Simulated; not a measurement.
Pt (fcc), cut as (110) film, 1 layers, bare

Cell contents Pt (1 atoms). Periodic boundary conditions, with empty space along the open directions.

Computed with PBE (plane waves to 420 eV, PAW).

k-points: Γ-centred 12×16×1 mesh; occupations: Fermi-Dirac, 0.050 eV; spin-polarised, moments started parallel. No spin-orbit coupling.

 The relaxation kept the symmetry of its start, so a lower minimum of less symmetry isn't excluded. The in-plane lattice is held at the bulk value. The smallest surface cell admits no reconstruction.

```
Item                                                                                  Result
---------------------------------------------------  ---------------------------------------
electronic character                                  metallic (bands cross the Fermi level)
work function                                                                        6.18 eV
excess energy per atom over the reference cells Pt2                            3.239 eV/atom
excess energy per area of one face                                                 2.33 J/m²
net moment                                                                           1.07 μB
change of bonding against the cut                                                       none
number of neighbours within 3.370 Å                                             2 for 1 atom
cost of relaxation and final run                     about 0.009 core-hours (a rough figure)
```
